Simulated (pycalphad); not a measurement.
CALPHAD calculation (pycalphad, COST 507 light-alloy database (1999)), 1 atm. No gas phase is included, though pure Al would boil below 2777 °C. The database dates from 1999; later assessments differ in places, in temperatures and in the compounds included. Diffusion is slow at the low end, where real alloys seldom reach equilibrium.

Molar enthalpy of Al-15.3Ta (at.%) in equilibrium (SER reference):

```tsv
T (°C)	H (kJ/mol)	phases
2777	87.51	LIQUID
2627	82.52	LIQUID
2477	77.55	LIQUID
2327	72.58	LIQUID
2177	67.63	LIQUID
2027	62.71	LIQUID
1877	57.80	LIQUID
1727	52.92	LIQUID
1677	51.30	LIQUID
1627	49.68	LIQUID
1577	45.19	LIQUID + AL3M_D022
1427	28.92	AL3M_D022 + LIQUID
1277	22.41	AL3M_D022 + LIQUID
1127	17.13	AL3M_D022 + LIQUID
977	12.21	AL3M_D022 + LIQUID
827	7.43	AL3M_D022 + LIQUID
677	2.67	AL3M_D022 + LIQUID
627	-3.10	AL3M_D022 + FCC_A1
577	-4.69	AL3M_D022 + FCC_A1
527	-6.23	AL3M_D022 + FCC_A1
377	-10.62	AL3M_D022 + FCC_A1
227	-14.77	AL3M_D022 + FCC_A1
```

Cooling from 1627 °C to 627 °C, across the freezing range, releases 52.8 kJ/mol, or 1040 J/g. The slope is 32 J/(mol K) in the liquid and 32 J/(mol K) just below the solidus, where it includes any heat of precipitation. Liquidus 1587 °C, solidus 661 °C. Changes were sought between steps of 50 K, so a narrower field can be missed.

Database names, with the compositions (at.%) that they take in these runs: AL3M_D022: Al 75 Ta 25. FCC_A1 is fcc.
